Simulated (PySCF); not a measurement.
Gas-phase reaction: 2 AlF₃.NH₃ → Al₂F₆ + 6 H + N₂

Energies from PySCF, thermal terms from the rigid-rotor harmonic-oscillator model, ideal gas at 1 bar. † marks an energy on the PBE0/def2-TZVP geometry and frequencies; other levels use their own. MP2 freezes the core. 6-31G* has spherical d functions here. Open shells (unrestricted): H (multiplicity 2); the rest are closed-shell singlets. Adducts (AlF₃.NH₃) have no counterpoise correction, and HF, PBE, BLYP, B3LYP and PBE0 lack dispersion. AlF₃.NH₃: computed as isolated molecules; such fragments, hydroxides, amides, oligomers or adducts are transient or little studied in the gas. MP2 isn't extrapolated to the basis-set limit. Warning, point group unlike the PBE0 one: AlF₃.NH₃ (PBE/def2-SVP).

| level | ΔH°(298 K), kJ |
|---|---|
| HF/6-31G* | … |
| MP2/def2-TZVPP† | … |
| PBE/def2-SVP | 1445 |
| PBE/def2-TZVP† | 1480 |
| PBE0/def2-SVP† | 1478 |
| PBE0/def2-TZVP | 1501 |
| LDA/def2-TZVP† | … |
| ωB97M-V/def2-TZVP† | 1512 |
| ωB97X-V/def2-TZVP† | … |

### Question
Complete the blanks.

### Answer

- HF/6-31G*, ΔH°(298 K), kJ: 1095
- MP2/def2-TZVPP†, ΔH°(298 K), kJ: 1437
- LDA/def2-TZVP†, ΔH°(298 K), kJ: 1696
- ωB97X-V/def2-TZVP†, ΔH°(298 K), kJ: 1509
